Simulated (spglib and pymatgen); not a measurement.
# SnPt in P6₃/mmc

```cif
data_Pt2Sn2
_chemical_formula_sum 'Sn2 Pt2'
_space_group_name_H-M_alt 'P63/mmc'
_space_group_IT_number 194
_space_group_name_Hall '-P 6c 2c'
_cell_length_a 4.14407
_cell_length_b 4.14407
_cell_length_c 5.47558
_cell_angle_alpha 90.000
_cell_angle_beta 90.000
_cell_angle_gamma 120.000
loop_
_atom_site_label
_atom_site_type_symbol
_atom_site_symmetry_multiplicity
_atom_site_Wyckoff_symbol
_atom_site_fract_x
_atom_site_fract_y
_atom_site_fract_z
_atom_site_occupancy
Sn1 Sn 2 c 0.33333 0.66667 0.25000 1
Pt1 Pt 2 a 0.00000 0.00000 0.00000 1
```

Problem. Describe the stacking of atomic layers parallel to (100) and the surface mesh of an ideal cut.

Solution. Surface mesh 4.144 Å × 5.476 Å, angle 90.0°, area 22.69 Å². The stacking repeats (up to a lateral shift) every 3.589 Å. Layers (atoms within 0.1 Å grouped), per mesh:

```tsv
layer	height (Å)	atoms	gap to next (Å)
1	0.00	Pt2	1.20
2	1.20	Sn	1.20
3	2.39	Sn	1.20
```

The structure is the DFT-relaxed one (GGA, GGA+U or r2SCAN) of Materials Project entry mp-19856. (spglib and pymatgen; tolerance 0.01 Å.)
